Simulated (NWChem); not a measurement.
Molecule: CH5CuOS; SMILES [Cu](<-[OH2])[S]C

```xyz
9

Cu     0.0805    -0.6148     0.0005
S      0.6173     1.4437    -0.0006
C     -1.0015     2.2906     0.0006
H     -1.6001     2.0573    -0.8930
H     -0.8099     3.3747     0.0006
H     -1.5988     2.0572     0.8950
O     -0.2853    -2.5546     0.0005
H      0.0595    -3.0354     0.7635
H      0.0299    -3.0298    -0.7787
```
Atoms are numbered in this order, from 1.

Results from NWChem. Medium grid unless said otherwise, to which SCAN and Minnesota functionals are sensitive. The geometry was optimised at PBE0/def2-SVP. Not confirmed as a minimum by frequencies. Hybrids' shares of exact exchange are those that their runs print; pure functionals count as 0. The functionals differ in more than this share.

```
row              share of exact exchange  orbital gap (eV)
---------------  -----------------------  ----------------
PBE/def2-SVP                        0.00              1.92
TPSS/def2-SVP                       0.00              2.18
B3LYP/def2-SVP                      0.20              3.35
B3PW91/def2-SVP                     0.20              3.69
MPW1K/def2-SVP                      0.43              5.30
M05-2X/def2-SVP                     0.56          withheld
```

### Question
Fit a straight line of the last column on the one before it, predict the withheld value, and compare with the run.

### Answer

1. Means of the 5 shown rows: x = 0.166, y = 3.288. Slope Σ(x − x̄)(y − ȳ)/Σ(x − x̄)² = 0.9580/0.1271 = 7.536; intercept 2.037.
2. The shown rows scatter about the line by 0.137 (root mean square); the largest residual is -0.19, at B3LYP/def2-SVP.
3. At x = 0.56 (M05-2X/def2-SVP; beyond the shown range) the line gives 6.26.
4. The run gives 6.10, -0.16 from the line, 1.2 times the scatter.
